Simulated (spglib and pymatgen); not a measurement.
This cell was written in a non-standard basis with a shifted origin.

```
CELL_PARAMETERS angstrom
     -6.39345     0.00000     0.00000
      0.00000    -6.80623     0.00000
     -4.92647     6.80623     6.53176
ATOMIC_POSITIONS crystal
  Ca 0.54290 0.53760 0.69144
  Ca 0.84428 0.78562 0.43946
  Ca 0.54290 0.28096 0.19144
  Ca 0.84428 0.52898 0.93946
  O  0.48190 0.93451 0.74450
  O  0.60895 0.69935 0.29526
  O  0.90528 0.13207 0.88640
  O  0.48190 0.99017 0.24450
  O  0.09136 0.80412 0.00359
  O  0.77823 0.36723 0.33564
  O  0.77823 0.73973 0.83564
  O  0.90528 0.07641 0.38640
  O  0.29582 0.26246 0.62731
  O  0.60895 0.32685 0.79526
  O  0.29582 0.42784 0.12731
  O  0.09136 0.63874 0.50359
  Se 0.33831 0.96674 0.41164
  Se 0.04887 0.09984 0.21926
  Se 0.04887 0.77436 0.71926
  Se 0.33831 0.29222 0.91164
```

Q: Determine the space group and list the independent atoms.

A: Monoclinic, point group 2/m, Pearson symbol mP20; the primitive cell holds 20 atoms. Sites, in one of the equivalent choices of origin:

Space group P2₁/c (No. 14); a = 6.3934 Å, b = 6.8062 Å, c = 8.1813 Å, α = γ = 90.00°, β = 127.02°

| atom | site | symmetry | x | y | z |
|---|---|---|---|---|---|
| Ca | 4e | 1 | 0.1507 | 0.3717 | 0.3760 |
| Se | 4e | 1 | 0.3553 | 0.6627 | 0.0962 |
| O | 4e | 1 | 0.6022 | 0.0827 | 0.1881 |
| O | 4e | 1 | 0.9154 | 0.1863 | 0.0202 |
| O | 4e | 1 | 0.2117 | 0.0278 | 0.4290 |

Coordinates from mp-557997 of the Materials Project (computed, not measured). Analysis: spglib and pymatgen, 0.01 Å.
